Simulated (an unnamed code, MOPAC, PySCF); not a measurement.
Quantity: isomer energy relative to the lowest isomer of its set, in kcal/mol, for 11 gas-phase cases. Each level is set beside frozen-core CCSD(T)/cc-pVTZ (unnamed code) at the same geometry; that level has limits of its own, so these are differences and not errors against nature. The cases were drawn at random from main-group species without core potentials whose T1 diagnostic is under 0.02 (0.04 for open shells) and whose DFT solution showed no instability where it was tested. HF, MP2 and DFT values come from PySCF or the unnamed code, semi-empirical ones (differences of heats of formation) from MOPAC.

| case | reference level | PBE-D3(BJ)/def2-TZVP |
|---|---|---|
| `N=C=C=N` against `C=NC#N` | 35.0 | 26.2 |
| `O=C=CO` against `O=CC=O` (O–C–C–O torsion 180°) | 15.9 | 11.5 |
| `[SiH2]=C1[SiH2][SiH2]1` against `C1=[SiH][SiH2][SiH2]1` | 25.7 | 25.0 |
| `C[Si]1=[SiH][SiH2]1` against `C1=[SiH][SiH2][SiH2]1` | 11.5 | 7.70 |
| `[SiH2]=C=C=[SiH2]` against `C#C[SiH]=[SiH2]` | 16.3 | 11.2 |
| `O=C1CO1` against `O=CC=O` (O–C–C–O torsion 180°) | 9.53 | 3.30 |
| `C1[SiH]=[SiH][SiH2]1` against `C1=[SiH][SiH2][SiH2]1` | 0.96 | -0.57 |
| `C[SiH]1[SiH]=[SiH]1` against `C1=[SiH][SiH2][SiH2]1` | 11.5 | 8.10 |
| `[H]/N=c1\cn1` against `C=NC#N` | 35.2 | 29.8 |
| `C=[Si]1[SiH2][SiH2]1` against `C1=[SiH][SiH2][SiH2]1` | 25.1 | 21.7 |
| `[SiH2]=C=[SiH][SiH3]` against `C1=[SiH][SiH2][SiH2]1` | 40.6 | 41.2 |

```tsv
level	cases	mean signed difference	mean absolute difference	largest
frozen-core CCSDT(Q)/6-31g	11	+1.08	7.78	+22.4
frozen-core CCSD(T)/6-31g	10	+0.86	8.18	+22.2
frozen-core CCSD(T)/cc-pVDZ	11	+0.66	1.82	+3.84
B3LYP-D3(BJ)/def2-TZVP	4	-1.74	1.74	-4.26
B3LYP/cc-pVTZ	11	-1.86	2.01	-4.86
BLYP/cc-pVTZ	11	-3.19	3.60	-8.33
CAM-B3LYP/cc-pVTZ	11	-0.42	1.65	-2.67
HSE06/cc-pVTZ	11	-2.63	3.52	-6.17
LC-ωPBE/cc-pVTZ	11	+0.02	3.33	-7.88
LDA/cc-pVTZ	11	-5.34	6.35	-11.6
PBE-D3(BJ)/def2-TZVP	11	-3.85	3.96	-8.77
PBE/cc-pVTZ	11	-4.25	4.39	-9.29
PBE0-D3(BJ)/def2-TZVP	6	-0.37	1.72	+4.07
PBE0/cc-pVTZ	11	-2.51	3.44	-6.23
r2SCAN/cc-pVTZ	11	-3.46	3.61	-7.09
r2SCAN0/cc-pVTZ	11	-2.19	2.87	-5.50
B3LYP/3-21G	10	-1.72	6.30	+21.0
B3LYP/6-311+G**	10	-1.65	2.34	-5.99
B3LYP/6-31G*	10	-0.50	1.65	-5.28
B3LYP/LANL2DZ	6	-3.97	3.97	-9.78
BP86/6-31G*	10	-2.66	2.91	-5.71
M06-2X/6-31G*	10	-0.95	1.84	-3.48
PBE/6-31G*	10	-3.04	3.36	-6.92
SVWN5/6-31G*	10	-4.15	5.11	-12.0
frozen-core MP2/6-31G*	10	+1.26	2.46	+7.91
HF/3-21G	10	+1.66	7.75	+28.9
HF/6-31G*	10	+4.69	5.63	+12.6
HF/STO-3G	10	+18.0	18.3	+33.8
AM1	10	-0.46	15.3	-30.5
PM3	10	+2.74	7.37	+24.7
PM6	10	-9.83	13.5	-26.0
PM7	10	-10.2	15.9	-38.0
```

PBE-D3(BJ)/def2-TZVP lies farthest off for `N=C=C=N` against `C=NC#N` (-8.77 kcal/mol); `O=C1CO1` against `O=CC=O` (O–C–C–O torsion 180°) (-6.23 kcal/mol); `[H]/N=c1\cn1` against `C=NC#N` (-5.43 kcal/mol). It lies closest for `[SiH2]=C=[SiH][SiH3]` against `C1=[SiH][SiH2][SiH2]1` (+0.62 kcal/mol); `[SiH2]=C1[SiH2][SiH2]1` against `C1=[SiH][SiH2][SiH2]1` (-0.79 kcal/mol); `C1[SiH]=[SiH][SiH2]1` against `C1=[SiH][SiH2][SiH2]1` (-1.53 kcal/mol).
